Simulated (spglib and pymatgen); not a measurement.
## Sc₃PbC in Pm-3m

```cif
data_CPbSc3
_chemical_formula_sum 'Sc3 Pb1 C1'
_space_group_name_H-M_alt 'Pm-3m'
_space_group_IT_number 221
_space_group_name_Hall '-P 4 2 3'
_cell_length_a 4.55407
_cell_length_b 4.55407
_cell_length_c 4.55407
_cell_angle_alpha 90.000
_cell_angle_beta 90.000
_cell_angle_gamma 90.000
loop_
_atom_site_label
_atom_site_type_symbol
_atom_site_symmetry_multiplicity
_atom_site_Wyckoff_symbol
_atom_site_fract_x
_atom_site_fract_y
_atom_site_fract_z
_atom_site_occupancy
Sc1 Sc 3 c 0.00000 0.50000 0.50000 1
Pb1 Pb 1 a 0.00000 0.00000 0.00000 1
C1 C 1 b 0.50000 0.50000 0.50000 1
```

Task: Describe the stacking of atomic layers parallel to (110) and the surface mesh of an ideal cut.

Result: Surface mesh 4.554 Å × 6.440 Å, angle 90.0°, area 29.33 Å². The stacking repeats (up to a lateral shift) every 3.220 Å. Layers (atoms within 0.1 Å grouped), per mesh:

```csv
layer,height (Å),atoms,gap to next (Å)
1,0.00,Sc2,1.61
2,1.61,C Pb Sc,1.61
```

The structure is the DFT-relaxed one (GGA, GGA+U or r2SCAN) of Materials Project entry mp-21035. Worked out with spglib and pymatgen to 0.01 Å.
